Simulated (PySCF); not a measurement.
Constitutional and geometric isomers with formula C3H8O. Isolated molecules, 0 K electronic values unless said otherwise. One relaxed conformer stands for each flexible species; it need not be the lowest. Strings in code marks are SMILES.

The vertical ionisation energy (Delta-SCF) from two functionals at the same geometries (PBE0-D3(BJ)/def2-TZVP), both in PySCF: PBE-D3(BJ)/def2-TZVP and ωB97X-D3(BJ)/def2-TZVP. Delta-SCF ions had no search for a lower state. 

```tsv
species	PBE-D3(BJ)/def2-TZVP (eV)
`CCOC` (C–C–O–C torsion 72°)	9.43
`CCCO` (C–C–C–O torsion -180°, C–C–O–H torsion 180°)	9.93
`OC(C)C` (C–C–O–H torsion 53°)	9.88
```

Q: What does ωB97X-D3(BJ)/def2-TZVP give for each?

A: 
- `CCOC` (C–C–O–C torsion 72°): 9.84
- `CCCO` (C–C–C–O torsion -180°, C–C–O–H torsion 180°): 10.59
- `OC(C)C` (C–C–O–H torsion 53°): 10.42
Over these rows, drawn at random from the members with no instability flagged (it was tested for open shells, ions and some series alone), PBE minus ωB97X-D3(BJ): mean -0.54 eV, from -0.66 eV to -0.41 eV.
